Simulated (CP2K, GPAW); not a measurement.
A CP2K input for a self-consistent single point of CaBr₂ (P1, 6 atoms in the cell) (DFT PBEsol, GPW, DZVP-MOLOPT-SR-GTH basis, GTH-PBE potentials (GTH_POTENTIALS)):

```
&GLOBAL
  PROJECT scf
  RUN_TYPE ENERGY_FORCE
  PRINT_LEVEL LOW
&END GLOBAL
&FORCE_EVAL
  METHOD Quickstep
  STRESS_TENSOR ANALYTICAL
  &DFT
    BASIS_SET_FILE_NAME BASIS_MOLOPT
    POTENTIAL_FILE_NAME GTH_POTENTIALS
    &QS
      METHOD GPW
      EPS_DEFAULT 1E-10
    &END QS
    &MGRID
      CUTOFF 500
      REL_CUTOFF 60
      NGRIDS 5
    &END MGRID
    &SCF
      SCF_GUESS ATOMIC
      EPS_SCF 1E-6
      MAX_SCF 100
      ADDED_MOS 9
      &DIAGONALIZATION
        ALGORITHM STANDARD
      &END DIAGONALIZATION
      &MIXING
        METHOD BROYDEN_MIXING
        ALPHA 0.4
        NBUFFER 12
        BETA 1
      &END MIXING
    &END SCF
    &KPOINTS
      SCHEME MONKHORST-PACK 2 2 3
      GAMMA_CENTERED T
    &END KPOINTS
    &XC
      &XC_FUNCTIONAL
        &PBE
          PARAMETRIZATION PBESOL
        &END PBE
      &END XC_FUNCTIONAL
    &END XC
    &PRINT
      &MO
        EIGENVALUES T
        OCCUPATION_NUMBERS T
        NDIGITS 8
        FILENAME mo
        &EACH
          QS_SCF 0
        &END EACH
        ADD_LAST NUMERIC
      &END MO
      &MULLIKEN OFF
      &END MULLIKEN
    &END PRINT
  &END DFT
  &SUBSYS
    &CELL
      A 6.80812000 0.00000000 0.00000000
      B 0.00000000 6.80812000 0.00000000
      C 0.00000000 0.00000000 4.37987000
      PERIODIC XYZ
    &END CELL
    &COORD
      SCALED
      Ca       0.01819500     0.00823000     0.00693800
      Ca       0.49927900     0.49100500     0.51083100
      Br       0.79944300     0.19818100     0.51830800
      Br       0.19825500     0.80784100     0.49721400
      Br       0.30789400     0.29638800    -0.02404800
      Br       0.67693500     0.69835500    -0.00924200
    &END COORD
    &KIND Ca
      BASIS_SET DZVP-MOLOPT-SR-GTH
      POTENTIAL GTH-PBE-q10
    &END KIND
    &KIND Br
      BASIS_SET DZVP-MOLOPT-SR-GTH
      POTENTIAL GTH-PBE-q7
    &END KIND
  &END SUBSYS
  &PRINT
    &FORCES ON
    &END FORCES
    &STRESS_TENSOR ON
    &END STRESS_TENSOR
  &END PRINT
&END FORCE_EVAL
```

Question: Translate this input to GPAW.

Answer: One input that does it (others would too):

```python
from ase import Atoms
from ase.units import GPa
from gpaw import GPAW, PW

atoms = Atoms(['Ca', 'Ca', 'Br', 'Br', 'Br', 'Br'],
              cell=[[6.808120, 0.000000, 0.000000],
                    [0.000000, 6.808120, 0.000000],
                    [0.000000, 0.000000, 4.379870]],
              positions=[[0.123874, 0.056031, 0.030388],
                         [3.399151, 3.342821, 2.237373],
                         [5.442704, 1.349240, 2.270122],
                         [1.349744, 5.499878, 2.177733],
                         [2.096179, 2.017845, -0.105327],
                         [4.608655, 4.754485, -0.040479]],
              pbc=True)

calc = GPAW(mode=PW(550),
            xc='PBEsol',
            kpts={'size': (2, 2, 3), 'gamma': True},
            occupations={'name': 'fixed-uniform'},
            nbands=-6,
            convergence={'forces': 0.001, 'bands': -4},
            symmetry={'symmorphic': False, 'tolerance': 0.0005},
            maxiter=120,
            txt='-')

atoms.calc = calc

energy = atoms.get_potential_energy()
print('Energy (eV):', round(energy, 6))
forces = atoms.get_forces()
print('Forces (eV/Ang):')
print(forces.round(5))
stress = atoms.get_stress()
print('Stress (GPa, Voigt):', (stress / GPa).round(4))
```

Basis settings and potentials, where a program has them, do not carry over. This input uses DFT PBEsol, plane waves, GPAW PAW datasets PBEsol (made by gpaw-setup).

The starting cell comes from a database of computed structures (which also holds hypothetical and non-ambient phases and stackings), without a prior relaxation at this level. Its atoms were displaced at random from the sites of space group no. 136.
